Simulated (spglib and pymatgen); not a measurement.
```
CELL_PARAMETERS angstrom
      0.00000     4.91823     5.96133
      3.00892     0.00000     5.96133
      3.00892     4.91823     0.00000
ATOMIC_POSITIONS crystal
  Cd 0.56578 0.93422 0.56578
  Cd 0.93422 0.56578 0.93422
  Cd 0.68422 0.31578 0.68422
  Cd 0.31578 0.68422 0.31578
  Si 0.25000 0.25000 0.25000
  Si 0.00000 0.00000 0.00000
  O  0.27178 0.37554 0.43584
  O  0.37554 0.27178 0.91684
  O  0.91684 0.43584 0.37554
  O  0.43584 0.91684 0.27178
  O  0.97822 0.87446 0.81416
  O  0.87446 0.97822 0.33316
  O  0.33316 0.81416 0.87446
  O  0.81416 0.33316 0.97822
```

Q: Give the reciprocal lattice vectors (with 2π) and the volume of the Brillouin zone.

A: rows in 1/Å:
```
-1.0441   0.6388   0.5270
 1.0441  -0.6388   0.5270
 1.0441   0.6388  -0.5270
```

Zone volume 1.406 Å⁻³.

Q: Reduce the Γ-centred 7×7×7 Monkhorst–Pack mesh by symmetry and time reversal: how many points are left?

A: 64 of 343.

Coordinates from mp-4530 of the Materials Project (computed, not measured). Worked out with spglib and pymatgen to 0.01 Å.
